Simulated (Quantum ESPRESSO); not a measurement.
**Several settings converged on Na₂S (I4mm, 3 atoms in the cell)**

```xyz
3
Lattice="0.0000 3.2602 3.2602 3.2602 0.0000 3.2602 3.2602 3.2602 0.0000" Properties=species:S:1:pos:R:3 pbc="T T T"
Na     1.6301     1.6301     1.6301
Na     4.8903     4.8903     4.8903
S      0.0000     0.0000     0.0500
```

Base method: PBE, PseudoDojo standard norm-conserving (PBE) pseudopotentials (plane waves; Quantum ESPRESSO).

Base settings: ecutwfc = 90 Ry; occupations = smearing; smearing = fd; degauss = 0.00147 Ry; potentials = {Na: Na.upf, S: S.upf}; K_POINTS = automatic 3 3 3 0 0 0; conv_thr = 1e-11 Ry.

The count of work is k-points × plane waves × bands × iterations; it is no time. Core times come from one kind of shared machine, to one figure; runs under 30 s give none.

**Shifted k-point meshes**

Shifted meshes do not hold Γ, so a gap read on them misses any band edge there.

Only quantities that move along the ladder and can be compared are tabulated.

| K_POINTS | free energy less the last step's (meV/atom) | gap on the mesh (eV) | count of work / last | core time / last (rough) |
|---|---|---|---|---|
| automatic 2 2 2 1 1 1 | 0.82 | 3.941 | 0.0050 | – |
| automatic 3 3 3 1 1 1 | -0.02 | 3.315 | 0.017 | – |
| automatic 4 4 4 1 1 1 | 0.00 | 3.014 | 0.034 | – |
| automatic 5 5 5 1 1 1 | 0.00 | 2.853 | 0.066 | 0.08 |
| automatic 6 6 6 1 1 1 | 0.00 | 2.757 | 0.11 | 0.09 |
| automatic 8 8 8 1 1 1 | 0.00 | 2.656 | 0.24 | 0.2 |
| automatic 10 10 10 1 1 1 | 0.00 | 2.607 | 0.46 | 0.5 |
| automatic 13 13 13 1 1 1 | 0.00 | 2.570 | 1.0 | 1 |

Coarsest K_POINTS that holds the free energy within 0.5 meV/atom of the last step, with all finer ones: automatic 3 3 3 1 1 1, at 0.017 of the last step's count of work; the step before is off by 0.82 meV/atom.

**The width of Fermi-Dirac smearing**

The mesh stays at the base's, so the ladder's end is converged at best in this setting alone.

Only quantities that move along the ladder and can be compared are tabulated.

```tsv
degauss	free energy less the last step's (meV/atom)	pressure (GPa)
0.073499 Ry	-203.65	2.92
0.036749 Ry	-13.26	1.06
0.0147 Ry	-0.08	0.78
0.0073499 Ry	0.00	0.77
```

Widest degauss that holds the free energy within 5 meV/atom of the last step, with all finer ones: 0.0147 Ry; the step before is off by 13 meV/atom.

Widest degauss that holds the pressure within 0.2 GPa of the last step, with all finer ones: 0.0147 Ry; the step before is off by 0.28 GPa.

On the base run: the starting cell has typed, rounded lattice constants, without a prior relaxation at this level. Its lattice was rescaled by up to half a per cent. One atom was moved a little off its site on purpose.
